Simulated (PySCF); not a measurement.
Stepwise substitution at one centre (In F-NH2). All species are isolated molecules in the gas phase. One relaxed conformer stands for each flexible species; it need not be the lowest. Strings in code marks are SMILES.

Level of theory: PBE-D3(BJ)/def2-TZVP // r2SCAN-D4/def2-TZVP run with PySCF. All candidates: neutral, multiplicity 1. Excitations are Tamm–Dancoff values on a coarser integration grid. The basis has no diffuse functions, so Rydberg states are missing or too high.

```yaml
T1 excitation (TDA): 4.54 eV
HOMO: -9.18 eV
HOMO–LUMO gap: 4.78 eV
```

Question: Say which member has these values.
A) `[F][In]([F])[F]`
B) `[NH2][In]([NH2])[F]`
C) `[NH2][In]([F])[F]`
D) `[NH2][In]([NH2])[NH2]`

Answer: A, `[F][In]([F])[F]`. The others give `[NH2][In]([NH2])[NH2]`: 3.62 eV, -5.43 eV, 3.86 eV; `[NH2][In]([NH2])[F]`: 3.76 eV, -6.22 eV, 4.01 eV; `[NH2][In]([F])[F]`: 3.47 eV, -7.05 eV, 3.82 eV
